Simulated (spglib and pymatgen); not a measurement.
Total pair distribution g(r) of the ideal crystal, all pairs weighted alike, broadened by a Gaussian of σ = 0.08 Å:

```
r (Å) | g(r)
      2.2 |  0.00
      2.3 |  0.01
      2.4 | ## 0.25
      2.5 | ############ 1.66
      2.6 | ########################## 3.68
      2.7 | ############################## 4.22
      2.8 | ######################## 3.39
      2.9 | ############# 1.83
      3.0 | ###### 0.89
      3.1 | ####### 1.05
      3.2 | ####### 1.01
      3.3 | ##### 0.76
      3.4 | ###### 0.82
      3.5 | #### 0.53
      3.6 | ## 0.31
      3.7 | ## 0.24
      3.8 |  0.06
      3.9 |  0.02
      4.0 | # 0.09
      4.1 | # 0.13
      4.2 | ### 0.38
      4.3 | ########### 1.48
      4.4 | ################## 2.51
      4.5 | ################# 2.43
      4.6 | ########## 1.45
      4.7 | #### 0.59
      4.8 | #### 0.54
      4.9 | ###### 0.80
      5.0 | ######## 1.11
      5.1 | ######### 1.27
      5.2 | ############ 1.63
      5.3 | ########## 1.38
      5.4 | ######## 1.12
      5.5 | ######## 1.10
      5.6 | ###### 0.91
      5.7 | ###### 0.79
      5.8 | ###### 0.87
      5.9 | ######## 1.09
      6.0 | ####### 1.03
```

Task: To which candidate does the pair distribution belong?
A. Al3(BRu2)2, P4/mmm (No. 123), a = b = 8.4822 Å, c = 2.9311 Å, α = β = γ = 90.00°
B. Ho2Al3Ge4, Cmce (No. 64), a = 6.0173 Å, b = 14.8350 Å, c = 7.8825 Å, α = β = γ = 90.00°
C. Ho(Al5Ru)2, Cmcm (No. 63), a = 9.0118 Å, b = 10.1843 Å, c = 9.0634 Å, α = β = γ = 90.00°

Result: C, Ho(Al5Ru)2, Cmcm (No. 63), a = 9.0118 Å, b = 10.1843 Å, c = 9.0634 Å, α = β = γ = 90.00°

Other candidates: Ho2Al3Ge4, DFT-relaxed, Materials Project mp-1188696; Al3(BRu2)2, DFT-relaxed, Materials Project mp-541849.

The structure is the DFT-relaxed one (GGA, GGA+U or r2SCAN) of Materials Project entry mp-1212388. Worked out with spglib and pymatgen to 0.01 Å.
